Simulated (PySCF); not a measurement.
Gas-phase reaction: BCl2NH2 + H2 = HBNH + 2 HCl

Energies from PySCF (xtb for GFN2), thermal terms from the rigid-rotor harmonic-oscillator model, ideal gas at 1 bar. † marks an energy on the PBE0/def2-TZVP geometry and frequencies; other levels use their own. CCSD(T) freezes the core. 6-31G* has spherical d functions here. All species are closed-shell singlets. B3LYP is the form with VWN-RPA correlation. BCl2NH2, HBNH: computed as isolated molecules; such fragments, hydroxides, amides, oligomers or adducts are transient or little studied in the gas. CCSD(T) isn't extrapolated to the basis-set limit; its ΔH°(298 K) is 277.2 kJ in def2-SVP and 269.4 kJ in def2-TZVPP. The harmonic model lacks anharmonicity and excited electronic states, which grow with temperature; levels with a mode under 35 cm⁻¹ are left out. Internal rotation in BCl2NH2 is treated as a harmonic vibration of one conformer, which makes the entropy rough.

```
level               ΔE electronic, kJ  ΔH°(298 K), kJ  ΔS°(298 K), J/K  ΔG°(1000 K), kJ
------------------  -----------------  --------------  ---------------  ---------------
B3LYP/def2-TZVP†                  271             262              159              105
CCSD(T)/def2-SVP†                 286             277              159              120
GFN2-xTB                          192             185              156               31
HF/6-31G*                         303             294              159              137
HF/def2-TZVP†                     272             263              159              105
PBE/def2-SVP                      314             306              157              151
r2SCAN/def2-TZVP†                 307             298              159              141
ωB97M-V/def2-TZVP†                294             285              159              127
```
ΔH° is lowest at GFN2-xTB and highest at PBE/def2-SVP. No reference value is set beside these.
